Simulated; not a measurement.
# N on Rh(111): change of the work function, part 3 of 3

Wanted: Δφ(θ) for N/Rh(111), starting from the fcc site.

Plane-wave DFT, PBE, built-in PAW.

So far, work function, upper face (eV): step 2 (the clean slab) 5.17; step 3 (17 atoms, coverage 0.25 ML, cell 2x2) 5.63.

### 4. Adsorbate added, k-mesh 12×12×1, coverage 1 ML

System of this step: Rh4N (N/Rh(111)). The cell holds 5 atoms: 4 Rh and 1 N. Cell: a = 2.687 Å, b = 2.687 Å, c = 26.125 Å, α = 90.0°, β = 90.0°, γ = 60.0°. Vacuum lies along c.

Another coverage, to see how the dipoles act on each other as their distance changes.

input.yaml

```yaml
crystal:
  lattice:
    - [2.6870057685, 0.0, 0.0]
    - [1.3435028843, 2.3270152556, 0.0]
    - [0.0, 0.0, 26.1251100871]
  atoms:
    - { symbol: Rh, position: [0.0, 0.0, 0.344496156] }
    - { symbol: Rh, position: [0.3333333333, 0.3333333333, 0.4284740231] }
    - { symbol: Rh, position: [0.6666666667, 0.6666666667, 0.5123074307] }
    - { symbol: Rh, position: [0.0, 0.0, 0.5961242041] }
    - { symbol: "N", position: [0.3333333333, 0.3333333333, 0.655503844] }
kpoints:
  mp_grid: { grid: [12, 12, 1] }
hamiltonian:
  xc: pbe
scf:
  occupations: { method: fermi_dirac, width: 0.1 }
  convergence: { dr2_threshold: 1.0e-08 }
efield:
  axis: 3
  dipole_correction: true
  ramp_position: 0.97
  ramp_width: 0.06
relax:
  f_tol: 0.02
  max_steps: 60
  constraints: [{ sites: [0, 1] }]
output:
  write_potential: true
  write_density: true
  volumetric_format: npy
```

Run with:

```console
dft run input.yaml --threads 4 --pin off --max-ram 6144MiB --backend cpu --events-out ev --progress --plain --runs-dir out
```

Numbers of over 12 decimals in the logs are rounded to 6 here.

The program printed:

```text
[...]
Crystal: 5 atoms, lattice volume = 163.353 Å³
Basis set: ecut = 420 eV, 3237 PW (Γ), exchange–correlation on 36×36×360 points (8 copies of the dense FFT grid, shifted against one another)
Bands: 44, of which v1, the nominal top of the filled ones, is band 37 counted from 1 (36 counted from 0)
Symmetry: 6 space group operations
[...]
k-points: 19 of 144 (time reversal used)
[...]
SCF iter   1: F=—  HF=-25992.132611 eV  |F-HF|=—  |Δ(HF+E_count)|=         —  Δρ=2.55e-2  dr2=1.95e1  ethr=1.77e-3  p=-0.046 e·Å  D=-5.15e-2 V/Å  ΔV_dip=1.34 eV  dr2_dipole=8.83e0  V_vac-E_F(+/−)=6.62/5.28 eV  ⟨swp⟩=9.2  Hψ=4071  notcnv=0
[...]
SCF iter  10: F=-25991.967955 eV  HF=-25991.967955 eV  |F-HF|=1.73e-7  |Δ(HF+E_count)|=   6.08e-8  Δρ=1.72e-6  dr2=4.10e-9  ethr=1.37e-11  p=-0.073 e·Å  D=-8.03e-2 V/Å  ΔV_dip=2.10 eV  dr2_dipole=7.70e-11  V_vac-E_F(+/−)=7.27/5.17 eV  ⟨swp⟩=10.9  Hψ=6537  notcnv=0
SCF 1 converged in 10 iterations: F = -25991.967955 eV  dr2 = 4.10e-9
[...]
relax step   1: F+E_penalty+E_count = -25991.96795516 eV  Δ(F+E_penalty+E_count) = +0.000e0 eV  max|allowed force component| = 4.778e0 eV/Å  Δτ_max = 0.0000 Å  (10 SCF iters, accepted)
[...]
SCF iter   9: F=-25992.800562 eV  HF=-25992.800561 eV  |F-HF|=1.51e-7  |Δ(HF+E_count)|=   4.53e-7  Δρ=2.25e-6  dr2=4.87e-9  ethr=1.37e-11  p=-0.079 e·Å  D=-8.74e-2 V/Å  ΔV_dip=2.28 eV  dr2_dipole=6.03e-10  V_vac-E_F(+/−)=7.44/5.15 eV  ⟨swp⟩=9.7  Hψ=7340  notcnv=0
SCF 2 converged in 9 iterations: F = -25992.800562 eV  dr2 = 4.87e-9
relax step   2: F+E_penalty+E_count = -25992.80056155 eV  Δ(F+E_penalty+E_count) = -8.326e-1 eV  max|allowed force component| = 1.543e0 eV/Å  Δτ_max = 0.1951 Å  (9 SCF iters, accepted)
[...]
SCF iter  10: F=-25992.857685 eV  HF=-25992.857685 eV  |F-HF|=1.12e-8  |Δ(HF+E_count)|=   3.43e-8  Δρ=1.03e-6  dr2=3.78e-9  ethr=1.37e-11  p=-0.073 e·Å  D=-8.05e-2 V/Å  ΔV_dip=2.10 eV  dr2_dipole=7.08e-10  V_vac-E_F(+/−)=7.24/5.14 eV  ⟨swp⟩=10.4  Hψ=6406  notcnv=0
SCF 3 converged in 10 iterations: F = -25992.857685 eV  dr2 = 3.78e-9
relax step   3: F+E_penalty+E_count = -25992.85768475 eV  Δ(F+E_penalty+E_count) = -5.712e-2 eV  max|allowed force component| = 5.852e-1 eV/Å  Δτ_max = 0.1653 Å  (10 SCF iters, accepted)
[...]
relax step   4: F+E_penalty+E_count = -25992.87065947 eV  Δ(F+E_penalty+E_count) = -1.297e-2 eV  max|allowed force component| = 2.287e-1 eV/Å  Δτ_max = 0.0854 Å  (9 SCF iters, accepted)
SCF iter   1: F=—  HF=-25992.872798 eV  |F-HF|=—  |Δ(HF+E_count)|=         —  Δρ=2.32e-3  dr2=9.46e-3  ethr=2.27e-4  p=-0.076 e·Å  D=-8.44e-2 V/Å  ΔV_dip=2.21 eV  dr2_dipole=2.87e-3  V_vac-E_F(+/−)=7.35/5.14 eV  ⟨swp⟩=2.8  Hψ=1686  notcnv=0  defer=2
[...]
SCF iter   8: F=-25992.872435 eV  HF=-25992.872435 eV  |F-HF|=1.21e-8  |Δ(HF+E_count)|=   7.17e-8  Δρ=8.81e-7  dr2=1.98e-9  ethr=1.37e-11  p=-0.077 e·Å  D=-8.56e-2 V/Å  ΔV_dip=2.24 eV  dr2_dipole=6.23e-12  V_vac-E_F(+/−)=7.38/5.14 eV  ⟨swp⟩=10.6  Hψ=6382  notcnv=0
SCF 5 converged in 8 iterations: F = -25992.872435 eV  dr2 = 1.98e-9
relax step   5: F+E_penalty+E_count = -25992.87243461 eV  Δ(F+E_penalty+E_count) = -1.775e-3 eV  max|allowed force component| = 9.828e-3 eV/Å  Δτ_max = 0.0201 Å  (8 SCF iters, accepted)
[...]
SCF converged after 8 iterations
Free energy (F): -25992.872435 eV
[...]
Internal energy: -25992.640488 eV  (E = F + TS)
E sigma→0 (E₀):  -25992.756461 eV
Entropy (-TS):   -0.231946 eV (-46.389 meV/atom)
Fermi energy:    4.017851 eV
Dipole field:    D = -0.085577 V/Å  (p = -0.077254 e·Å, saw-weighted, corrected)
Work function:   Φ+ = 7.3762 eV   Φ− = 5.1405 eV
[...]
--- Forces (eV/Å), atoms counted from 1 ---
  atom   1  Rh    -0.00000000     0.00000000     0.06368687
  atom   2  Rh     0.00000000    -0.00000000    -0.06254835
  atom   3  Rh    -0.00000000     0.00000000     0.00337997
  atom   4  Rh     0.00000000     0.00000000    -0.00982769
  atom   5  N     -0.00000000     0.00000000     0.00529750
  max |Σ_I F_I| component: 1.17e-5 eV/Å
--- Band table (eV; the first three rows and the last of 19) ---
  k-point 0: bands = [... 33 lower, 2.2116, 3.0718, 3.0718, 3.6224, 3.6224, 3.8022, 4.3717, 4.3717, ... 3 higher]
  k-point 1: bands = [... 33 lower, 2.0601, 3.0018, 3.0026, 3.3406, 3.6362, 3.8457, 4.2619, 4.3829, ... 3 higher]
  k-point 2: bands = [... 33 lower, 2.3530, 2.5541, 2.9512, 3.1749, 3.6323, 3.8246, 4.4081, 4.9784, ... 3 higher]
  k-point 18: bands = [... 33 lower, 2.8995, 3.6812, 3.7594, 4.0701, 4.2730, 5.4461, 7.2411, 10.8687, ... 3 higher]
--- Relaxed structure (5 steps of the walk, 5 accepted, 0 SCFs on fresh bases) ---
  F+E_penalty+E_count = -25992.87243461 eV   max|allowed force component| = 9.828e-3 eV/Å
  atoms:
[...]
- { symbol: Rh, position: [0.333333, 0.333333, 0.428474] }
    - { symbol: Rh, position: [0.666667, 0.666667, 0.512168] }
[...]
- { symbol: N, position: [0.333333, 0.333333, 0.649779] }
```

It took 5.3 s on 4 threads of AMD EPYC 9R45, shared host; peak memory 0.56 GiB; 20 s of CPU time.

Relaxation path:

| step | energy less that of the first step (eV) | largest force component (eV/Å) |
| --- | --- | --- |
| 1 | 0.0000 | 4.7785 |
| 2 | -0.8326 | 1.5427 |
| 3 | -0.8897 | 0.5852 |
| 4 | -0.9027 | 0.2287 |
| 5 | -0.9045 | 0.0098 |

The run keeps the 6 symmetry operations that it works with, so distortions that break them were not tested.

The atoms that moved most (Å):

| atom | dx | dy | dz | length |
| --- | --- | --- | --- | --- |
| Rh4 | 0.000 | 0.000 | 0.198 | 0.198 |
| N5 | 0.000 | 0.000 | -0.150 | 0.150 |

The relaxed structure:

```cif
data_structure
_symmetry_space_group_name_H-M 'P 1'
_symmetry_Int_Tables_number 1
_cell_length_a 2.6870
_cell_length_b 2.6870
_cell_length_c 26.1251
_cell_angle_alpha 90.000
_cell_angle_beta 90.000
_cell_angle_gamma 60.000
_cell_volume 163.35
loop_
_atom_site_label
_atom_site_type_symbol
_atom_site_fract_x
_atom_site_fract_y
_atom_site_fract_z
_atom_site_occupancy
Rh1 Rh 0.00000 0.00000 0.34450 1
Rh2 Rh 0.33333 0.33333 0.42847 1
Rh3 Rh 0.66667 0.66667 0.51217 1
Rh4 Rh 0.00000 0.00000 0.60369 1
N5 N 0.33333 0.33333 0.64978 1
```

Numbers from this step:

```
energy at zero smearing        : -25992.7565 eV
work function, upper face      : 7.376 eV
work function, lower face      : 5.141 eV
dipole along the normal        : -0.07725 e·Å
step between the vacuum levels : 2.236 eV
```

Running mean over 2.194 Å of the planar mean; the ramp of the sawtooth is left out. Electron's electrostatic potential energy less the Fermi level against z:

| z (Å) | electron's electrostatic potential energy less the Fermi level (eV) |
| --- | --- |
| 3.5 | 5.14 |
| 4.0 | 5.14 |
| 4.5 | 5.14 |
| 5.0 | 5.14 |
| 5.5 | 5.12 |
| 6.0 | 5.07 |
| 6.5 | 4.88 |
| 7.0 | 4.13 |
| 7.5 | 0.938 |
| 8.0 | -5.59 |
| 8.5 | -11.0 |
| 9.0 | -12.7 |
| 9.5 | -13.0 |
| 10.0 | -13.1 |
| 10.5 | -13.1 |
| 11.0 | -13.2 |
| 11.5 | -13.3 |
| 12.0 | -13.3 |
| 12.5 | -13.2 |
| 13.0 | -13.1 |
| 13.5 | -12.9 |
| 14.0 | -11.8 |
| 14.5 | -10.8 |
| 15.0 | -11.8 |
| 15.5 | -14.1 |
| 16.0 | -16.3 |
| 16.5 | -14.4 |
| 17.0 | -7.36 |
| 17.5 | -1.11 |
| 18.0 | 3.11 |
| 18.5 | 6.30 |
| 19.0 | 7.21 |
| 19.5 | 7.35 |
| 20.0 | 7.37 |
| 20.5 | 7.37 |
| 21.0 | 7.38 |
| 21.5 | 7.38 |
| 22.0 | 7.38 |
| 22.5 | 7.38 |
| 23.0 | 7.38 |

The relaxation took 5 steps and lowered the energy by 0.90 eV; the largest force on the free atoms ends at 0.0098 eV/Å.

The covered face has 7.38 eV, +2.21 eV against the clean one; the bare back face has moved by -0.03 eV, a measure of how thin the slab is.

### 5. Work function against coverage

This step: plane-wave DFT, PBE, built-in PAW; work function against coverage.

The runs are now put side by side.

Numbers from this step:

```yaml
work_function_of_the_clean_face: 5.167 eV
largest_change_of_the_work_function: 2.209 eV
```

The work function of the covered face by coverage:

| coverage (adsorbates/nm²) | work function of the covered face (eV) |
| --- | --- |
| 0.00 | 5.17 |
| 4.00 | 5.63 |
| 15.99 | 7.38 |

The dipole per adsorbate comes from the change of the cell's dipole. Coverage, by row:

| coverage (1/nm²) | coverage (ML) | work function (eV) | change (eV) | dipole per adsorbate, positive end outwards (debye) | mean height of the added atoms over the highest substrate atom (Å) |
| --- | --- | --- | --- | --- | --- |
| 3.998 | 0.25 | 5.627 | 0.4593 | -0.32 | 1.056 |
| 15.99 | 1 | 7.376 | 2.209 | -0.371 | 1.204 |

### 6. What came out

- work function of the clean face: 5.17 eV
- work function at 0.25 ML: 5.63 eV
- work function at 1 ML: 7.38 eV
- dipole per adsorbate at 0.25 ML, positive end outwards: -0.32 D

N raises the work function of Rh(111) at the lowest coverage, by 0.46 eV: the adsorbate layer has its negative end outwards. The slab has 4 layers, at the tabulated experimental lattice constant, one starting site was run, and quantum-size effects of a slab this thin can reach one or two tenths of an eV.

[Logs are printed without paths, hosts, clocks, repeated set-up lines and the standing remarks that a program may print on its own settings, such as how far it seeks lower states.]

[Hosts, paths, dates, database ids (printed as entryN), source tags and the programs' standing remarks are cut or masked in the printed files.]

[Maps of the electrostatic potential energy from the program leave out the sawtooth potential of an applied field or a dipole correction, so their vacuum need not be flat; planar profiles and work functions include it.]
